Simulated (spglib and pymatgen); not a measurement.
## Eu(Al$_{2}$Cu)$_{4}$ in I4/mmm

```cif
data_Al16Cu8Eu2
_chemical_formula_sum 'Eu2 Al16 Cu8'
_space_group_name_H-M_alt 'I4/mmm'
_space_group_IT_number 139
_space_group_name_Hall '-I 4 2'
_cell_length_a 8.78860
_cell_length_b 8.78860
_cell_length_c 5.11207
_cell_angle_alpha 90.000
_cell_angle_beta 90.000
_cell_angle_gamma 90.000
loop_
_atom_site_label
_atom_site_type_symbol
_atom_site_symmetry_multiplicity
_atom_site_Wyckoff_symbol
_atom_site_fract_x
_atom_site_fract_y
_atom_site_fract_z
_atom_site_occupancy
Eu1 Eu 2 a 0.00000 0.00000 0.00000 1
Al1 Al 8 i 0.00000 0.34861 0.00000 1
Al2 Al 8 j 0.00000 0.22172 0.50000 1
Cu1 Cu 8 f 0.25000 0.25000 0.25000 1
```

Do the factor-group analysis of the Γ-point phonons.

Point group 4/mmm, 13 atoms in the primitive cell, 39 modes. Γ = 2A1g + 2A2g + 2B1g + 2B2g + 2Eg + A1u + 5A2u + 2B1u + 3B2u + 8Eu. Acoustic: A2u + Eu. IR active: 4A2u + 7Eu. Raman active: 2A1g + 2B1g + 2B2g + 2Eg. Silent: 2A2g + A1u + 2B1u + 3B2u. (Labels as in phonopy's character tables, standard setting.)

Can this crystal be polar, piezoelectric or chiral, and how many independent tensor components has it?


| Property | Result |
|---|---|
| Point group | 4/mmm |
| Centre of inversion | yes |
| Chiral (Sohncke) group | no |
| Spontaneous polarisation | forbidden |
| Dielectric tensor | 2 independent; non-zero ε11, ε22, ε33 |
| Piezoelectric tensor | all zero |
| Elastic tensor | 6 independent; non-zero C11, C12, C13, C22, C23, C33, C44, C55, C66 |

(Cartesian frame: a along x, b in the xy plane; Voigt indices.)

Coordinates from mp-1104923 of the Materials Project (computed, not measured). Analysis: spglib and pymatgen, 0.01 Å.
